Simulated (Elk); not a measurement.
# Optical conductivity and Kerr rotation of MgCr3N, part 2 of 2

Wanted: σ_xx, σ_xy and the Kerr angle of MgCr3N with spin–orbit coupling.

Elk 11.2.3 (patched build); PBE; all-electron APW+lo, Dirac cores, scalar-relativistic bands with second-variational spin-orbit coupling.

So far. Step 2 (Ground state with spin–orbit coupling): After 25 cycles the largest moment stands at 1.77 μB.

The structure was built from a prototype and need not be the compound's stable phase.

### 4. Optics with a broadening of 0.11 eV (continued)

Intraband term left out, so in a metal the low energies lack the Drude part. The optical conductivity by photon energy:

| photon energy (eV) | Re sigma xx (S/cm) | Im sigma xx (S/cm) | Re sigma xy (S/cm) | Im sigma xy (S/cm) | Re sigma zz (S/cm) | Im sigma zz (S/cm) |
| --- | --- | --- | --- | --- | --- | --- |
| 0.0 | 2303 | 0 | -193 | 0 | 2273 | 0 |
| 0.5 | 2852 | -1366 | -86.4 | -61.8 | 2852 | -1375 |
| 1.0 | 4407 | -1928 | -13.7 | -85.8 | 4406 | -1933 |
| 1.5 | 6238 | -921 | 29.1 | -13.2 | 6233 | -927 |
| 2.0 | 5137 | 749 | -13.8 | -49.3 | 5141 | 752 |
| 2.5 | 5492 | 248 | -32.6 | -31.7 | 5488 | 249 |
| 3.0 | 4714 | 1334 | -3.71 | -36.0 | 4713 | 1333 |
| 3.5 | 5329 | 863 | -24.3 | -14.6 | 5326 | 859 |
| 4.0 | 4280 | 1017 | -1.42 | -52.9 | 4279 | 1015 |
| 4.5 | 4258 | 797 | 38.8 | -45.6 | 4257 | 796 |
| 5.0 | 5183 | -500 | 25.8 | 15.0 | 5182 | -501 |
| 5.5 | 5896 | 1805 | 17.9 | 1.03 | 5897 | 1804 |
| 6.0 | 5484 | 2774 | -4.50 | -11.8 | 5486 | 2772 |
| 6.5 | 4212 | 2904 | 2.18 | 2.19 | 4213 | 2905 |
| 7.0 | 3999 | 2843 | -13.1 | -18.3 | 3998 | 2843 |
| 7.5 | 3543 | 2585 | 9.54 | -41.5 | 3545 | 2585 |
| 8.0 | 3490 | 2490 | 21.2 | -18.9 | 3490 | 2490 |

### 5. Optics with a broadening of 0.30 eV

The broadening stands for the lifetime of the excited states; it lowers and widens the peaks.

elk.in reads:

```
tasks
  121
  122

xctype
  20

rgkmax
  7.0

nempty
  14

swidth
  0.011

reducebf
  0.5

epsengy
  1e-05

maxscl
  100

lmaxi
  3

spinpol
  .true.

spinorb
  .true.

cmagz
  .true.

intraband
  .false.

sppath
  './'

avec
  5.98202467086 -1.60287867966 4.37914599120
  -1.60287867966 5.98202467086 4.37914599120
  -4.37914599120 -4.37914599120 4.37914599120

atoms
  3
  'Mg.in'
  1
  0.0000000000 0.0000000000 0.0000000000   0.000000 0.000000 0.000000
  'Cr.in'
  3
  0.0000000000 0.5000000000 0.5000000000   0.000000 0.000000 -0.000187
  0.5000000000 0.0000000000 0.5000000000   0.000000 0.000000 -0.000187
  0.5000000000 0.5000000000 0.0000000000   0.000000 0.000000 -0.000187
  'N.in'
  1
  0.5000000000 0.5000000000 0.5000000000   0.000000 0.000000 0.000000

ngridk
  10 10 10

wplot
  240 100 0
  0.00000 0.30000

optcomp
  1 1
  1 2
  3 3
```

On the command line:

```console
> OMP_NUM_THREADS=4 elk
```

The log of the run:

```text
┌─────────────────────────────────┐
│ Elk code version 11.2.3 started │
└─────────────────────────────────┘

Info(readinput): the functional depends on the density's gradient
 muffin-tin radial points multiplied by    2.00000
 (not where nrmtscf is given)

┌────────────────────┐
│ Current task : 121 │
└────────────────────┘

Info(checkmt): changed muffin-tin radius of species 2 (Cr) from   2.4000 to   2.1385
Info(checkmt): changed muffin-tin radius of species 3 (N) from   1.8000 to   1.6039

Info(dielectric):
 dielectric tensor written to EPSILON_ij.OUT
 optical conductivity written to SIGMA_ij.OUT
 for components
  i = 1, j = 1
  i = 1, j = 2
  i = 3, j = 3

┌────────────────────┐
│ Current task : 122 │
└────────────────────┘

Warning(chksvso): spin-orbit splittings by the second variation are low [figures from our tests cut]: local-orbitals by j (lorbdm 7 and 8, zora) mend levels alone

Info(dielectric):
 dielectric tensor written to EPSILON_ij.OUT
 optical conductivity written to SIGMA_ij.OUT
 for components
  i = 1, j = 1
  i = 1, j = 2

Info(moke):
 complex Kerr angle in degrees written to KERR.OUT

┌──────────────────┐
│ Elk code stopped │
└──────────────────┘
```

The job ended after 82 s (4 threads of Arm Neoverse V2, shared host; peak memory 0.06 GiB; 5.5 min of CPU time).

Intraband term left out, so in a metal the low energies lack the Drude part. Polar Kerr angle against photon energy; values in degrees:

| photon energy (eV) | rotation | ellipticity |
| --- | --- | --- |
| 0.00 | 0 | 0 |
| 0.25 | 0.227 | -0.0266 |
| 0.50 | 0.217 | 0.0617 |
| 0.75 | 0.170 | 0.103 |
| 1.00 | 0.113 | 0.108 |
| 1.25 | 0.0763 | 0.0844 |
| 1.50 | 0.0539 | 0.0441 |
| 1.75 | 0.0795 | 0.00980 |
| 2.00 | 0.0986 | 0.0153 |
| 2.25 | 0.103 | 0.0102 |
| 2.50 | 0.120 | 0.0123 |
| 2.75 | 0.129 | 0.0274 |
| 3.00 | 0.126 | 0.0351 |
| 3.25 | 0.126 | 0.0411 |
| 3.50 | 0.131 | 0.0276 |
| 3.75 | 0.174 | 0.0499 |
| 4.00 | 0.178 | 0.106 |
| 4.25 | 0.143 | 0.163 |
| 4.50 | 0.0752 | 0.188 |
| 4.75 | -0.00620 | 0.160 |
| 5.00 | -0.0235 | 0.0759 |
| 5.25 | 0.0148 | 0.0527 |
| 5.50 | 0.0147 | 0.0492 |
| 5.75 | 0.0201 | 0.0340 |
| 6.00 | 0.0318 | 0.0243 |
| 6.25 | 0.0340 | 0.0261 |
| 6.50 | 0.0263 | 0.00971 |
| 6.75 | 0.0415 | -0.0214 |
| 7.00 | 0.0828 | -0.0378 |
| 7.25 | 0.138 | -0.0308 |
| 7.50 | 0.180 | 0.0365 |
| 7.75 | 0.152 | 0.0954 |
| 8.00 | 0.118 | 0.121 |

### 6. A faulty input

An input with a fault is tried, to see how the program answers.

elk.in reads:

```
tasks
  0

xctype
  20

rgkmax
  7.0

nempty
  14

swidth
  0.002

reducebf
  0.5

epsengy
  1e-05

maxscl
  75

lmaxi
  3

spinpol
  .true.

spinorb
  .true.

cmagz
  .true.

dft+u
  1 1
  9 2 0.15 0.03

sppath
  './'

avec
  5.98202467086 -1.60287867966 4.37914599120
  -1.60287867966 5.98202467086 4.37914599120
  -4.37914599120 -4.37914599120 4.37914599120

atoms
  3
  'Mg.in'
  1
  0.0000000000 0.0000000000 0.0000000000   0.000000 0.000000 0.000000
  'Cr.in'
  3
  0.0000000000 0.5000000000 0.5000000000   0.000000 0.000000 -0.187500
  0.5000000000 0.0000000000 0.5000000000   0.000000 0.000000 -0.187500
  0.5000000000 0.5000000000 0.0000000000   0.000000 0.000000 -0.187500
  'N.in'
  1
  0.5000000000 0.5000000000 0.5000000000   0.000000 0.000000 0.000000

ngridk
  6 6 6
```

On the command line:

```console
> OMP_NUM_THREADS=4 elk
```

The log of the run:

```text
┌─────────────────────────────────┐
│ Elk code version 11.2.3 started │
└─────────────────────────────────┘

Error(readinput): invalid species number in dft+u block : 9
```

Elapsed: 0.01 s, on 4 threads; peak memory 0.05 GiB.

The run ended with an error.

The program's message: “Error(readinput): invalid species number in dft+u block : 9”

The fault put into the input: a U on a species that isn't there.

The first number of the line is the species' place in the list of atoms.

### 7. The strongest peak

The largest local extreme of the rotation above 1.5 eV, for majority spin along +z:

| broadening (eV) | energy (eV) | rotation (°) | ellipticity (°) | rotation at 1.96 eV (°) |
| --- | --- | --- | --- | --- |
| 0.11 | 7.42 | 0.284 | -0.021 | 0.133 |
| 0.30 | 3.88 | 0.181 | 0.079 | 0.098 |

### 8. What came out

* net spin moment: 5.66 μB a cell
* strongest peak above 1.5 eV: 0.28° at 7.4 eV
* rotation at 1.96 eV: 0.13°

Above 1.5 eV the rotation peaks at 7.42 eV, with 0.28° for majority spin along +z at a broadening of 0.11 eV. The run's majority spin points along +z; the magnetisation points the other way, and the angle changes sign with it. The intraband (Drude) term is left out, which matters in a metal: most under about 1.5 eV, and higher wherever the diagonal response is small. Between 0.3 and 1.5 eV the same spectrum reaches a larger 0.30° at 0.31 eV, where it is less sure. Which peak is strongest changes with the broadening. These are independent-particle spectra on a 10×10×10 mesh, not shown converged. With a GGA and lmaxo under 10 this build's totals carry angular errors that reach some ten meV an atom in oxides, so smaller differences are in doubt.

[Logs and program files are shortened in this print: banners, set-up blocks, solver, clock and traceback lines can be left out without a mark of their own.]

[Logs are printed without paths, hosts, clocks, repeated set-up lines and the standing remarks that a program may print on its own settings, such as how far it seeks lower states.]

[Hosts, paths, dates, database ids (printed as entryN), source tags and the programs' standing remarks are cut or masked in the printed files.]

[Where a cell is said to come from a database of computed structures, the database is the Materials Project.]
